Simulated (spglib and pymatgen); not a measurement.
Space group P6₃/mmc (No. 194); a = b = 3.557 Å, c = 13.387 Å, α = β = 90.00°, γ = 120.00°

```
atom  site  symmetry       x       y       z
----  ----  --------  ------  ------  ------
Cs      2d      -6m2  0.6667  0.3333  0.2500
Tl      2a      -3m.  0.0000  0.0000  0.0000
O       4f       3m.  0.3333  0.6667  0.0859
```

### Question
List all atoms of the conventional cell.

### Answer
8 atoms, in fractional coordinates:

```csv
atom,x,y,z
Cs,0.3333,0.6667,0.7500
Cs,0.6667,0.3333,0.2500
Tl,0.0000,0.0000,0.0000
Tl,0.0000,0.0000,0.5000
O,0.3333,0.6667,0.0859
O,0.3333,0.6667,0.4141
O,0.6667,0.3333,0.5859
O,0.6667,0.3333,0.9141
```

Structure: Materials Project mp-1178388, relaxed with DFT. By spglib and pymatgen, symprec 0.01 Å.
